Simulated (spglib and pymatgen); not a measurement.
# La(AsRh)2: a form to analyse

```cif
data_As4La2Rh4
_chemical_formula_sum 'La2 As4 Rh4'
_space_group_name_H-M_alt 'P4/nmm :1'
_space_group_IT_number 129
_space_group_name_Hall 'P 4ab 2ab -1ab'
_cell_length_a 4.34680
_cell_length_b 4.34680
_cell_length_c 9.86893
_cell_angle_alpha 90.000
_cell_angle_beta 90.000
_cell_angle_gamma 90.000
loop_
_space_group_symop_operation_xyz
  'x, y, z'
  '-y+1/2, x+1/2, z'
  '-x, -y, z'
  'y+1/2, -x+1/2, z'
  'x+1/2, -y+1/2, -z'
  '-y, -x, -z'
  '-x+1/2, y+1/2, -z'
  'y, x, -z'
  '-x+1/2, -y+1/2, -z'
  'y, -x, -z'
  'x+1/2, y+1/2, -z'
  '-y, x, -z'
  '-x, y, z'
  'y+1/2, x+1/2, z'
  'x, -y, z'
  '-y+1/2, -x+1/2, z'
loop_
_atom_site_label
_atom_site_type_symbol
_atom_site_symmetry_multiplicity
_atom_site_Wyckoff_symbol
_atom_site_fract_x
_atom_site_fract_y
_atom_site_fract_z
_atom_site_occupancy
La1 La 2 c 0.00000 0.50000 0.25427 1
As1 As 2 b 0.50000 0.50000 0.50000 1
As2 As 2 c 0.50000 0.00000 0.13434 1
Rh1 Rh 2 a 0.00000 0.00000 0.00000 1
Rh2 Rh 2 c 0.50000 0.00000 0.38394 1
```

Compute the powder pattern for Cu Kα radiation (λ = 1.54184 Å).

Simulated powder pattern, Cu Kα, λ = 1.54184 Å (kinematic, ideal powder, no thermal factors, no anomalous dispersion; the 30 strongest lines at most, above 1 %, up to 2θ = 90°):

```json
[
 {"2θ (°)": "17.98", "d (Å)": "4.934", "I/Imax (%)": "3.9", "hkl": "(002)"},
 {"2θ (°)": "29.05", "d (Å)": "3.074", "I/Imax (%)": "14", "hkl": "(110)"},
 {"2θ (°)": "30.46", "d (Å)": "2.935", "I/Imax (%)": "5.2", "hkl": "(111)"},
 {"2θ (°)": "34.18", "d (Å)": "2.623", "I/Imax (%)": "72", "hkl": "(103)"},
 {"2θ (°)": "34.37", "d (Å)": "2.609", "I/Imax (%)": "100", "hkl": "(112)"},
 {"2θ (°)": "36.42", "d (Å)": "2.467", "I/Imax (%)": "4.1", "hkl": "(004)"},
 {"2θ (°)": "41.55", "d (Å)": "2.173", "I/Imax (%)": "74", "hkl": "(200)"},
 {"2θ (°)": "42.11", "d (Å)": "2.146", "I/Imax (%)": "1.8", "hkl": "(104)"},
 {"2θ (°)": "45.61", "d (Å)": "1.989", "I/Imax (%)": "1.2", "hkl": "(202)"},
 {"2θ (°)": "47.24", "d (Å)": "1.924", "I/Imax (%)": "21", "hkl": "(114)"},
 {"2θ (°)": "50.80", "d (Å)": "1.797", "I/Imax (%)": "21", "hkl": "(105)"},
 {"2θ (°)": "54.86", "d (Å)": "1.674", "I/Imax (%)": "36", "hkl": "(213)"},
 {"2θ (°)": "56.42", "d (Å)": "1.631", "I/Imax (%)": "4.5", "hkl": "(204)"},
 {"2θ (°)": "60.22", "d (Å)": "1.537", "I/Imax (%)": "24", "hkl": "(220)"},
 {"2θ (°)": "60.65", "d (Å)": "1.527", "I/Imax (%)": "1.2", "hkl": "(214)"},
 {"2θ (°)": "64.23", "d (Å)": "1.450", "I/Imax (%)": "17", "hkl": "(116)"},
 {"2θ (°)": "67.64", "d (Å)": "1.385", "I/Imax (%)": "17", "hkl": "(215)"},
 {"2θ (°)": "68.23", "d (Å)": "1.375", "I/Imax (%)": "2.4", "hkl": "(310)"},
 {"2θ (°)": "71.10", "d (Å)": "1.326", "I/Imax (%)": "8.2", "hkl": "(303)"},
 {"2θ (°)": "71.21", "d (Å)": "1.324", "I/Imax (%)": "23", "hkl": "(312)"},
 {"2θ (°)": "72.45", "d (Å)": "1.304", "I/Imax (%)": "2.2", "hkl": "(224)"},
 {"2θ (°)": "77.35", "d (Å)": "1.234", "I/Imax (%)": "5.3", "hkl": "(008)"},
 {"2θ (°)": "79.88", "d (Å)": "1.201", "I/Imax (%)": "8.5", "hkl": "(314)"},
 {"2θ (°)": "82.60", "d (Å)": "1.168", "I/Imax (%)": "5.1", "hkl": "(305)"},
 {"2θ (°)": "85.85", "d (Å)": "1.132", "I/Imax (%)": "10", "hkl": "(323)"}
]
```

Structure: Materials Project mp-1079347, relaxed with DFT. Analysis: spglib and pymatgen, 0.01 Å.
